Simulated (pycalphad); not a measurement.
**Effect of Ni content in Cu-Ni**

Source of the numbers: pycalphad with the COST 507 light-alloy database (1999); pressure 1 atm. These are 1990s assessments: newer ones move some temperatures and phases. Phase fractions are per mole of atoms.

```
alloy            liquidus (K)  first solid  solidus (K)  phases at 850 K
---------------  ------------  -----------  -----------  ---------------
Cu-0.6Ni (at.%)          1361          fcc         1360         fcc 1.00
Cu-1.2Ni (at.%)           ___          fcc          ___         fcc 1.00
Cu-1.8Ni (at.%)          1369          fcc         1365         fcc 1.00
Cu-2.4Ni (at.%)          1372          fcc         1367         fcc 1.00
Cu-4.8Ni (at.%)          1387          fcc         1377         fcc 1.00
Cu-7.2Ni (at.%)          1400          fcc         1386         fcc 1.00
```

Task: Fill in the missing entries.

Result: 
- Cu-1.2Ni (at.%), liquidus (K): 1365
- Cu-1.2Ni (at.%), solidus (K): 1363
